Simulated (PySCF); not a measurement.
Gas-phase reaction: 2 SiHF3 + 4 HOF ⇌ 2 SiF2(OH)2 + 2 H + 3 F2

Method: PySCF energies (xtb for GFN2) plus ideal-gas RRHO corrections (1 bar). † marks an energy on the PBE0/def2-TZVP geometry and frequencies; other levels use their own. CCSD(T) freezes the core. Open shells (unrestricted): H (multiplicity 2); the rest are closed-shell singlets. GFN2 has no spin-polarisation term. SiF2(OH)2: computed as isolated molecules; such fragments, hydroxides, amides, oligomers or adducts are transient or little studied in the gas. CCSD(T) isn't extrapolated to the basis-set limit.

PBE0/def2-TZVP gives ΔH°(298 K) = 228 kJ.

**Question.** What do CCSD(T)/def2-SVP†, GFN2-xTB, PBE/def2-TZVP† give?

**Answer.** CCSD(T)/def2-SVP†: 232 kJ; GFN2-xTB: 347 kJ; PBE/def2-TZVP†: 244 kJ. For scale, ΔH°(298 K) is 228 kJ at this level, 231 kJ at ωB97M-V/def2-TZVP†, and runs from 147 to 347 kJ over the 20 levels computed († marks an energy on the PBE0/def2-TZVP geometry).
